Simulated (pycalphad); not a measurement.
# Phase fractions of Al-26.55Mn-1.981Fe (wt.%)

Computed with pycalphad from the COST 507 light-alloy database (1999), at 1 atm. The database dates from 1999; later assessments differ in places, in temperatures and in the compounds included. Phase fractions are per mole of atoms. Kinetics are ignored, which matters at the lower temperatures.

```json
[
 {"T (K)": "1250", "LIQUID": "1.000", "AL11MN4": "-", "AL8MN5_D810": "-", "AL4MN": "-", "AL6MN": "-"},
 {"T (K)": "1170", "LIQUID": "0.397", "AL11MN4": "-", "AL8MN5_D810": "-", "AL4MN": "0.603", "AL6MN": "-"},
 {"T (K)": "1090", "LIQUID": "(withheld)", "AL11MN4": "-", "AL8MN5_D810": "-", "AL4MN": "(withheld)", "AL6MN": "-"},
 {"T (K)": "1010", "LIQUID": "(withheld)", "AL11MN4": "-", "AL8MN5_D810": "-", "AL4MN": "(withheld)", "AL6MN": "-"},
 {"T (K)": "930", "LIQUID": "-", "AL11MN4": "-", "AL8MN5_D810": "-", "AL4MN": "0.366", "AL6MN": "0.633"},
 {"T (K)": "850", "LIQUID": "-", "AL11MN4": "-", "AL8MN5_D810": "-", "AL4MN": "0.366", "AL6MN": "0.633"},
 {"T (K)": "770", "LIQUID": "-", "AL11MN4": "-", "AL8MN5_D810": "-", "AL4MN": "0.366", "AL6MN": "0.633"},
 {"T (K)": "690", "LIQUID": "-", "AL11MN4": "-", "AL8MN5_D810": "-", "AL4MN": "0.367", "AL6MN": "0.634"},
 {"T (K)": "610", "LIQUID": "-", "AL11MN4": "-", "AL8MN5_D810": "-", "AL4MN": "0.366", "AL6MN": "0.634"},
 {"T (K)": "530", "LIQUID": "-", "AL11MN4": "-", "AL8MN5_D810": "-", "AL4MN": "0.367", "AL6MN": "0.634"}
]
```

Question: Fill in the missing entries.

Answer: 
- 1090, LIQUID: 0.254
- 1090, AL4MN: 0.746
- 1010, LIQUID: 0.213
- 1010, AL4MN: 0.787

Database names, with the compositions (at.%) that they take in these runs: AL11MN4: Al 73 Mn 26; AL8MN5_D810: Al 73 Mn 23 Fe 4; AL4MN: Al 80 Mn 19 Fe 1; AL6MN: Al 86 Mn 13 Fe 1.
